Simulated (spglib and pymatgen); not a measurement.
Space group Pc (No. 7); a = 5.589 Å, b = 5.675 Å, c = 9.662 Å, α = γ = 90.00°, β = 125.06°

```
atom  site  symmetry       x       y       z
----  ----  --------  ------  ------  ------
Sr      2a         1  0.2450  0.2187  0.7496
Nd      2a         1  0.7629  0.3024  0.2491
Mg      2a         1  0.4994  0.2430  0.4986
Ru      2a         1  0.0001  0.2476  0.0003
O       2a         1  0.1494  0.0387  0.4544
O       2a         1  0.8239  0.5217  0.0406
O       2a         1  0.3355  0.2352  0.2433
O       2a         1  0.6916  0.7246  0.2565
O       2a         1  0.7575  0.0511  0.0453
O       2a         1  0.2345  0.5333  0.4625
```

Task: How many optical modes are there at Γ, of which symmetry, and which show in IR and Raman spectra?

Result: Point group m, 20 atoms in the primitive cell, 60 modes. Γ = 30A' + 30A''. Acoustic: 2A' + A''. IR active: 28A' + 29A''. Raman active: 28A' + 29A''. Silent: none. (Labels as in phonopy's character tables, standard setting.)

Coordinates from mp-1218129 of the Materials Project (computed, not measured). (spglib and pymatgen; tolerance 0.01 Å.)
